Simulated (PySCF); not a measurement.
Gas-phase reaction: C₃H₄ (allene) + C ⇌ 2 C₂H₂ (acetylene)

Method: PySCF energies (xtb for GFN2) plus ideal-gas RRHO corrections (1 bar). Table values come from the NASA 1993 polynomials. † marks an energy on the PBE0/def2-TZVP geometry and frequencies; other levels use their own. 6-31G* has spherical d functions here. Open shells (unrestricted): C (multiplicity 3); the rest are closed-shell singlets. GFN2 has no spin-polarisation term. Spin-orbit splitting is ignored; it lowers the true energy and changes the entropy of C. B3LYP is the form with VWN-RPA correlation.

```tsv
level	ΔH°(298 K), kJ
table	-451.2
B3LYP/def2-TZVP†	-425.1
GFN2-xTB	…
HF/6-31G*	…
HF/def2-TZVP†	-271.2
M06-2X/def2-TZVP†	…
ωB97M-V/def2-TZVP†	-431.5
```

### Question
What belongs in the gaps?

### Answer

- GFN2-xTB, ΔH°(298 K), kJ: -644.0
- HF/6-31G*, ΔH°(298 K), kJ: -246.0
- M06-2X/def2-TZVP†, ΔH°(298 K), kJ: -437.3
